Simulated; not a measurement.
## Input and output of a self-consistent single point for BaCdAsF (P4/nmm, 8 atoms in the cell) (unnamed code)

Computed with LDA (PW92), default PAW files made with PBE (plane waves; the unnamed code).

The input file:

Input for the unnamed code:
```yaml
# BaCdAsF
crystal:
  lattice:
    - [4.397980, 0.000000, 0.000000]
    - [0.000000, 4.397980, 0.000000]
    - [0.000000, 0.000000, 9.469936]
  atoms:
    - { symbol: Ba, position: [0.000000, 0.500000, 0.845080] }
    - { symbol: Ba, position: [0.500000, 0.000000, 0.154920] }
    - { symbol: Cd, position: [0.500000, 0.500000, 0.500000] }
    - { symbol: Cd, position: [0.000000, 0.000000, 0.500000] }
    - { symbol: As, position: [0.000000, 0.500000, 0.321940] }
    - { symbol: As, position: [0.500000, 0.000000, 0.678060] }
    - { symbol: F, position: [0.500000, 0.500000, 0.000000] }
    - { symbol: F, position: [0.000000, 0.000000, 0.000000] }
basis:
  ecutwfc: 420.0
kpoints:
  mp_grid: { grid: [4, 4, 2] }
hamiltonian:
  xc: lda
  pseudopotentials: { kind: paw }
scf:
  occupations: { method: fixed }
output:
  forces: true
  eigenvalues: true
  stress: true
```

The program printed (abridged):

```
WARN dft: RAYON_NUM_THREADS=1 ignored (pool sized by the plan → 1); use --threads N
Pseudopotentials: kind: paw
Pseudopotential: Ba, paw, valence charge 10
Pseudopotential: Cd, paw, valence charge 20
Pseudopotential: As, paw, valence charge 15
Pseudopotential: F, paw, valence charge 7
Crystal: 8 atoms, lattice volume = 183.170 Å³
Basis set: ecut = 420 eV, 3631 PW (Γ)
Bands: 63, of which v1, the nominal top of the filled ones, is band 52 counted from 1 (51 counted from 0)
Symmetry: 16 space group operations
Space group: P4/nmm (ITA 129), of the structure as read, at distance tolerance 5.7e-5 Å
k-points: 12 of 32
PAW frozen core: Ba, regenerated for the run's functional, and the local potential with it
PAW frozen core: Cd, regenerated for the run's functional, and the local potential with it
PAW frozen core: As, regenerated for the run's functional, and the local potential with it
PAW frozen core: F, regenerated for the run's functional, and the local potential with it
Initial density: superposition of atomic densities (neutral atoms: chi_scale 0, normalization atom), corrected by the library's trained network
Initial wavefunctions: pseudopotential atomic-orbital guess
Eigensolver: davidson
Functional: x = slater, c = lda
SCF iter   1: F=—  HF=-38939.385478 eV  |F-HF|=—  |Δ(HF+E_count)|=         —  Δρ=1.05e-2  dr2=1.49e-1  ethr=1.77e-3  ⟨swp⟩=4.4  Hψ=2428  notcnv=0  defer=100
all-band conjugate gradients solve this SCF's bands
preconditioner: auto → Resta (q_TF=auto, 2.483 Å⁻¹)
SCF iter   2: F=—  HF=-38939.344944 eV  |F-HF|=—  |Δ(HF+E_count)|=   4.05e-2  Δρ=3.43e-3  dr2=1.02e-2  ethr=1.43e-4  ⟨swp⟩=2.0  Hψ=1522  notcnv=0  defer=108
SCF iter   3: F=—  HF=-38939.343172 eV  |F-HF|=—  |Δ(HF+E_count)|=   1.77e-3  Δρ=1.54e-3  dr2=3.18e-3  ethr=9.84e-6  ⟨swp⟩=2.0  Hψ=1198  notcnv=0  defer=108
SCF iter   4: F=—  HF=-38939.342904 eV  |F-HF|=—  |Δ(HF+E_count)|=   2.68e-4  Δρ=8.71e-4  dr2=9.64e-4  ethr=3.06e-6  ⟨swp⟩=2.0  Hψ=1133  notcnv=0  defer=108
SCF iter   5: F=—  HF=-38939.342702 eV  |F-HF|=—  |Δ(HF+E_count)|=   2.02e-4  Δρ=1.88e-4  dr2=5.29e-5  ethr=9.27e-7  ⟨swp⟩=2.0  Hψ=1051  notcnv=0  defer=105
SCF iter   6: F=—  HF=-38939.342698 eV  |F-HF|=—  |Δ(HF+E_count)|=   4.16e-6  Δρ=2.79e-5  dr2=2.13e-6  ethr=5.09e-8  ⟨swp⟩=2.2  Hψ=1292  notcnv=0  defer=69
SCF iter   7: F=—  HF=-38939.342698 eV  |F-HF|=—  |Δ(HF+E_count)|=   1.30e-7  Δρ=9.63e-6  dr2=1.85e-7  ethr=2.05e-9  ⟨swp⟩=2.0  Hψ=1281  notcnv=0  defer=69
SCF iter   8: F=-38939.342698 eV  HF=-38939.342698 eV  |F-HF|=4.62e-9  |Δ(HF+E_count)|=   4.89e-8  Δρ=2.68e-6  dr2=1.74e-8  ethr=9.62e-11  ⟨swp⟩=15.7  Hψ=4553  notcnv=0
SCF 1 converged in 8 iterations: F = -38939.342698 eV  dr2 = 1.74e-8
SCF converged after 8 iterations
Free energy (F): -38939.342698 eV
Harris-Foulkes:  -38939.342698 eV  (|F-HF|=4.62e-9)
Internal energy: -38939.342698 eV  (E = F + TS)
E sigma→0 (E₀):  -38939.342698 eV
Fermi energy:    9.908482 eV
--- Per-component energies (eV) ---
  E_band       = -1496.382346
  E_kinetic    = 1967.250616
  E_local      = -15205.562804  (includes V_loc(G=0)·N_el)
  E_nonlocal   = -979.298149
  E_hartree    = 7319.440149
  E_xc         = -1002.168424
  E_vxc        = -1080.047107  (∫ρ·V_xc dr)
  E_paw        = -21890.721423  (= ΣΔE_a)
  E_vpaw       = -837.611176  (= ΣTr[D̂ρ^β])
  E_aug_tail   = 0.004079  (compensation charges beyond the density's cutoff)
  E_ewald      = -9154.761874
  E_core_change = 6.475132  (= ΣΔE_core)
  E_smearing   = -0.000000  (= −TS)
  E_closure    = 0.000000  (closes the sum)
  Σ components = -38939.342698   (vs F -38939.342698, Δ=0.00e0)
--- Forces (eV/Å), atoms counted from 1 ---
  atom   1  Ba     0.00000000     0.00000000     0.19435145
  atom   2  Ba     0.00000000     0.00000000    -0.19435145
  atom   3  Cd     0.00000000     0.00000000     0.00000000
  atom   4  Cd     0.00000000     0.00000000     0.00000000
  atom   5  As     0.00000000     0.00000000     0.09171990
  atom   6  As     0.00000000     0.00000000    -0.09171990
  atom   7  F      0.00000000     0.00000000     0.00000000
  atom   8  F      0.00000000     0.00000000     0.00000000
  max |Σ_I F_I| component: 0.00e0 eV/Å
--- Stress (GPa, compression-positive) ---
       -3.342842       0.000000       0.000000
        0.000000      -3.342842       0.000000
        0.000000       0.000000      -3.032708
  P = ⅓ Tr σ = -3.2395 GPa (-32.395 kbar)
  The stress holds the Pulay correction. Without it, at fixed plane waves, as pw.x and ABINIT print it: P = -3.4385 GPa
--- Band table (eV; the first three rows and the last of 12) ---
  k-point 0: bands = ["-92.4492", "-92.4471", "-53.6010", "-53.6010", "-53.5818", "-53.5818", "-53.5774", "-53.5742", "-24.9276", "-24.9276", "-24.9263", "-24.9263", "-24.9263", "-24.9263", "-24.9057", "-24.9055", "-24.9038", "-24.9037", "-17.6831", [...]
  k-point 1: bands = ["-92.4492", "-92.4471", "-53.6010", "-53.6010", "-53.5818", "-53.5818", "-53.5774", "-53.5742", "-24.9276", "-24.9276", "-24.9263", "-24.9263", "-24.9263", "-24.9263", "-24.9057", "-24.9055", "-24.9038", "-24.9037", "-17.6830", [...]
  k-point 2: bands = ["-92.4489", "-92.4474", "-53.5982", "-53.5981", "-53.5846", "-53.5846", "-53.5770", "-53.5747", "-24.9275", "-24.9275", "-24.9264", "-24.9263", "-24.9263", "-24.9263", "-24.9055", "-24.9054", "-24.9039", "-24.9038", "-17.6314", [...]
  k-point 11: bands = ["-92.4481", "-92.4481", "-53.6027", "-53.6027", "-53.5803", "-53.5803", "-53.5758", "-53.5758", "-24.9273", "-24.9273", "-24.9265", "-24.9265", "-24.9263", "-24.9263", "-24.9051", "-24.9051", "-24.9040", "-24.9040", [...]
```

The run converged in 8 iterations.

The starting cell comes from a database of computed structures (which also holds hypothetical and non-ambient phases and stackings), without a prior relaxation at this level. Its lattice was rescaled by a random factor within 2.5 % of one. With a pressure of about -3 GPa the cell is away from its equilibrium volume at this level. The unnamed code's pressure includes its estimate of the finite-basis (Pulay) stress.
